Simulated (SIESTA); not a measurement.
Input and output of a self-consistent single point for a (001) slab of TiN (cut from a parent of space group no. 225; 8 atoms in the cell) (SIESTA).

Level of theory: GGA PBEsol, numerical atomic orbitals DZP, PseudoDojo PBEsol standard norm-conserving potentials (rewritten from UPF to PSML) (SIESTA 5.4.2).

```yaml
crystal:
  lattice:
    - [3.01312, 0.00000, 0.00000]
    - [-3.01312, 3.01312, 0.00000]
    - [0.00000, 0.00000, 20.39181]
  atoms:
    - { symbol: N, position: [0.00000, 0.50000, 0.44776] }
    - { symbol: N, position: [0.00000, 0.00000, 0.34327] }
    - { symbol: N, position: [0.00000, 0.50000, 0.65673] }
    - { symbol: N, position: [0.00000, 0.00000, 0.55224] }
    - { symbol: Ti, position: [0.00000, 0.00000, 0.44776] }
    - { symbol: Ti, position: [0.00000, 0.50000, 0.34327] }
    - { symbol: Ti, position: [0.00000, 0.00000, 0.65673] }
    - { symbol: Ti, position: [0.00000, 0.50000, 0.55224] }
```

Reference input (self-consistent single point, DFT, GGA PBEsol, numerical atomic orbitals DZP, PseudoDojo PBEsol standard norm-conserving potentials (rewritten from UPF to PSML)): XC.functional = GGA; XC.authors = PBEsol; potentials = PseudoDojo PBEsol standard; PAO.BasisSize = DZP; PAO.EnergyShift = 0.01 Ry; MeshCutoff = 400 Ry; kgrid.MonkhorstPack = 7 7 1; OccupationFunction = FD; ElectronicTemperature = 1160.45 K; MaxSCFIterations = 150; SCF.Mixer.Method = Pulay; SCF.Mixer.Weight = 0.1. This run's input differs from it in these lines:

```diff
@@ -34,4 +34,4 @@
 %block kgrid.MonkhorstPack
-    7   0   0  0.0
-    0   7   0  0.0
+   39   0   0  0.0
+    0  39   0  0.0
     0   0   1  0.0
```

The program printed (abridged):

```
        iscf     Eharris(eV)        E_KS(eV)     FreeEng(eV)     dDmax    Ef(eV) dHmax(eV)
   scf:    1    -7478.095301    -7560.839393    -7560.948789  1.815334 -3.611923 20.021189
   scf:    2    -7584.088427    -7577.186140    -7577.314001  0.228320 -3.370628 11.497273
   scf:    3    -7587.661342    -7583.594576    -7583.724177  0.093952 -3.599207  6.567915
   scf:    4    -7587.055175    -7588.569931    -7588.727963  0.211009 -3.774104  1.572719
   scf:    5    -7589.113348    -7588.906692    -7589.061879  0.020110 -3.746762  0.670256
   [... 12 lines left out ...]
   scf:   18    -7589.088633    -7589.088631    -7589.249428  0.000036 -3.476546  0.000331
   scf:   19    -7589.088632    -7589.088631    -7589.249428  0.000020 -3.476466  0.000301
   scf:   20    -7589.088633    -7589.088632    -7589.249428  0.000030 -3.476352  0.000131
   scf:   21    -7589.088633    -7589.088633    -7589.249428  0.000009 -3.476335  0.000068
SCF Convergence by DM+H criterion
max |DM_out - DM_in|         :     0.0000090244
max |H_out - H_in|      (eV) :     0.0000675767
SCF cycle converged after 21 iterations

Using DM_out to compute the final energy and forces

siesta: E_KS(eV) =            -7589.0886

siesta: E_KS - E_eggbox =     -7589.0886

siesta: Atomic forces (eV/Ang):
     1    0.000000    0.000000   -0.802148
     2   -0.000000    0.000000   -0.833659
     3    0.000000    0.000000    0.833660
     4    0.000000    0.000000    0.802153
     5   -0.000000   -0.000000   -0.169471
     6    0.000000    0.000000    2.348339
     7   -0.000000   -0.000000   -2.348342
     8   -0.000000   -0.000000    0.169469
   Tot    0.000000    0.000000   -0.000000
   Max    2.348342
   Res    0.757290    sqrt( Sum f_i^2 / 3N )
   Max    2.348342    constrained

   [... lines left out ...]
siesta: FreeEng =     -7589.249428
   [... lines left out ...]

siesta: Cell volume =        185.135439 Ang**3

siesta: Pressure (static):
siesta:                Solid            Molecule  Units
siesta:          -0.00058127         -0.00043201  Ry/Bohr**3
siesta:          -0.05337000         -0.03966578  eV/Ang**3
siesta:         -85.50816188        -63.55159319  kBar

siesta: Electric dipole (a.u.)  =   -0.000000    0.000000    0.000002
siesta: Electric dipole (Debye) =   -0.000000    0.000000    0.000004
```

The run converged in 21 iterations. Against the reference run the free energy rises by 2.0 meV/atom and the largest force goes from 2.324 to 2.348 eV/Å.

The starting cell has typed, rounded lattice constants, without a prior relaxation at this level. The slab is cut from that crystal, and its faces are unrelaxed. Its lattice was rescaled by up to half a per cent. Spin polarisation is off, so a magnetic state, if there is one, cannot be reached. Values carry the incompleteness of an atom-centred basis. Forces in this geometry exceed 1 eV/Å.

Cost on one core of a shared machine: roughly 4 min.
